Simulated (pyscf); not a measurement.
Thermochemistry of product channels of F–Al(F)–F (SMILES [F][Al]([F])[F]) + H• (SMILES [H]) on the doublet surface, in eV, from CCSD(T)/def2-TZVPP + ΔMP2(QZVPP) energies (ideal gas, 1 atm, RRHO with modes under 100 cm⁻¹ raised to 100, one conformer, R ln 2 for rigid chiral ones). PySCF, gas phase, ωB97X-D3(BJ)/def2-SVP geometries. Correlated levels are frozen-core, on RHF or UHF. ΔMP2 is the change of the MP2 total energy from the triple- to the quadruple-zeta basis.

```tsv
products	ΔE	ΔH(298 K)	ΔG(298 K)	ΔG(600 K)
HF (SMILES F) + [F–Al–F]• (SMILES [F][Al][F])	…	+0.86	+0.72	…
F• (SMILES [F]) + F–AlH–F (SMILES [F][AlH][F])	+2.91	+3.00	+2.93	+2.86
HF (SMILES F) + F–Al (SMILES [F][Al]) [singlet] + F• (SMILES [F])	…	+5.45	+4.99	+4.53
```

Question: Complete the blanks.

Answer: 
- HF (SMILES F) + [F–Al–F]• (SMILES [F][Al][F]), ΔE: +0.70
- HF (SMILES F) + [F–Al–F]• (SMILES [F][Al][F]), ΔG(600 K): +0.58
- HF (SMILES F) + F–Al (SMILES [F][Al]) [singlet] + F• (SMILES [F]), ΔE: +5.32

These are energies of the channels, which say nothing of barriers. The CCSD(T) − MP2 part came from the unnamed code, without density fitting, on the same reference. Left out: orbital degeneracy and the spin-orbit lowering of F.
